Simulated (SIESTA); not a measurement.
A self-consistent single point of Cs2Pt (P6_3/mmc, 6 atoms in the cell) with SIESTA.

Level of theory: GGA PBEsol, numerical atomic orbitals DZP, PseudoDojo PBEsol standard norm-conserving potentials (rewritten from UPF to PSML) in SIESTA.

The change in words: lattice scaled by 0.985; MeshCutoff: 400 Ry → 240 Ry. Reference geometry:
```
Cs2Pt
1.0
    5.80714     0.00000     0.00000
   -2.90357     5.02913     0.00000
    0.00000     0.00000     7.89729
Cs Pt
4 2
Cartesian
  2.90357   1.67638   1.97432
  0.00000   3.35276   5.92297
  0.00000   0.00000   0.00000
  0.00000   0.00000   3.94864
  2.90357   1.67638   5.92297
  0.00000   3.35276   1.97432
```

Reference input (self-consistent single point, DFT, GGA PBEsol, numerical atomic orbitals DZP, PseudoDojo PBEsol standard norm-conserving potentials (rewritten from UPF to PSML)): XC.functional = GGA; XC.authors = PBEsol; potentials = PseudoDojo PBEsol standard; PAO.BasisSize = DZP; PAO.EnergyShift = 0.005 Ry; MeshCutoff = 400 Ry; kgrid.MonkhorstPack = 5 5 3; OccupationFunction = FD; ElectronicTemperature = 10 K; MaxSCFIterations = 150; SCF.Mixer.Method = Pulay; SCF.Mixer.Weight = 0.2. This run's input differs from it in these lines:

```diff
@@ -12,5 +12,5 @@
 %block LatticeVectors
-    10.973904167    0.000000000    0.000000000
-    -5.486952084    9.503680235    0.000000000
-     0.000000000    0.000000000   14.923715227
+    10.809295794    0.000000000    0.000000000
+    -5.404646952    9.361124965    0.000000000
+     0.000000000    0.000000000   14.699860160
 %endblock LatticeVectors
@@ -18,8 +18,8 @@
 %block AtomicCoordinatesAndAtomicSpecies
-     5.486957571    3.167890244    3.730928807  1
-    -0.000005487    6.335789991   11.192786420  1
+     5.404653617    3.120371868    3.674965040  1
+    -0.000004775    6.240753097   11.024895120  1
      0.000000000    0.000000000    0.000000000  1
-     0.000000000    0.000000000    7.461857613  1
-     5.486957571    3.167890244   11.192786420  2
-    -0.000005487    6.335789991    3.730928807  2
+     0.000000000    0.000000000    7.349930080  1
+     5.404653617    3.120371868   11.024895120  2
+    -0.000004775    6.240753097    3.674965040  2
 %endblock AtomicCoordinatesAndAtomicSpecies
@@ -30,3 +30,3 @@
 PAO.EnergyShift              0.005 Ry
-MeshCutoff                   400 Ry
+MeshCutoff                   240 Ry
 %block kgrid.MonkhorstPack
```

Output, abridged:

```
        iscf     Eharris(eV)        E_KS(eV)     FreeEng(eV)     dDmax    Ef(eV) dHmax(eV)
   scf:    1    -9616.656517    -9640.702135    -9640.702135  4.187146 -3.984732  2.436609
   scf:    2    -9641.418387    -9641.068937    -9641.068937  0.124266 -4.144982  1.748748
   scf:    3    -9641.746958    -9641.459884    -9641.459884  0.279188 -4.536228  0.058588
   scf:    4    -9641.460646    -9641.460276    -9641.460276  0.011891 -4.545127  0.050657
   scf:    5    -9641.461185    -9641.460759    -9641.460759  0.026347 -4.555282  0.002917
   scf:    6    -9641.460760    -9641.460760    -9641.460760  0.001679 -4.555700  0.002822
   scf:    7    -9641.460757    -9641.460759    -9641.460759  0.001243 -4.555817  0.003590
   scf:    8    -9641.460761    -9641.460761    -9641.460761  0.000321 -4.556267  0.001720
   scf:    9    -9641.460761    -9641.460761    -9641.460761  0.000441 -4.556011  0.000006
   scf:   10    -9641.460761    -9641.460761    -9641.460761  0.000002 -4.556010  0.000003
SCF Convergence by DM+H criterion
max |DM_out - DM_in|         :     0.0000021236
max |H_out - H_in|      (eV) :     0.0000032231
SCF cycle converged after 10 iterations

Using DM_out to compute the final energy and forces

siesta: E_KS(eV) =            -9641.4608

siesta: E_KS - E_eggbox =     -9641.4608

siesta: Atomic forces (eV/Ang):
     1   -0.000027    0.000015    0.000000
     2    0.000027   -0.000015   -0.000000
     3    0.000000    0.000000    0.000000
     4   -0.000000    0.000000   -0.000000
     5   -0.000020    0.000012    0.000000
     6    0.000020   -0.000012   -0.000000
   Tot    0.000000    0.000000   -0.000000
   Max    0.000027
   Res    0.000013    sqrt( Sum f_i^2 / 3N )
   Max    0.000027    constrained

   [... lines left out ...]
siesta: FreeEng =     -9641.460761
   [... lines left out ...]
siesta:    -0.020841    0.000015    0.000000
siesta:     0.000015   -0.020824   -0.000000
siesta:    -0.000000   -0.000000   -0.013815

siesta: Cell volume =        220.415457 Ang**3

siesta: Pressure (static):
siesta:                Solid            Molecule  Units
siesta:           0.00020142          0.00020142  Ry/Bohr**3
siesta:           0.01849360          0.01849387  eV/Ang**3
siesta:          29.63001421         29.63045048  kBar
```

The run converged in 10 iterations. Against the reference run the free energy rises by 26.2 meV/atom, the pressure goes from 2.04 to 2.96 GPa and the gap on the mesh goes from 1.215 to 1.342 eV.

The starting cell comes from a database of computed structures (which also holds hypothetical and non-ambient phases and stackings), without a prior relaxation at this level. For this run, on top of that: lattice scaled by 0.985. Spin-orbit coupling is off. Values carry the incompleteness of an atom-centred basis. The basis of the alkali or alkaline-earth atoms may lack their empty d shell, which can raise the gap.

Cost on one core of a shared machine: roughly 30 s.
